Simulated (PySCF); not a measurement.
Gas-phase reaction: SbH3 + 3 HBr ⇌ SbBr3 + 3 H2

Method: PySCF energies plus ideal-gas RRHO corrections (1 bar). † marks an energy on the PBE0/def2-TZVP geometry and frequencies; other levels use their own. CCSD(T) freezes the core. All species are closed-shell singlets. Sb: scalar-relativistic def2 core potential, no spin-orbit coupling. Br: all electrons, no relativistic terms. CCSD(T) isn't extrapolated to the basis-set limit.

CCSD(T)/def2-TZVPP† gives ΔH°(298 K) = -171 kJ.

Q: What do PBE0/def2-TZVP, PBE/def2-SVP, PBE/def2-TZVP† give?

A: PBE0/def2-TZVP: -201 kJ; PBE/def2-SVP: -186 kJ; PBE/def2-TZVP†: -219 kJ. For scale, ΔH°(298 K) is -171 kJ at this level, -202 kJ at ωB97M-V/def2-TZVP†, and runs from -280 to -135 kJ over the 18 levels computed.
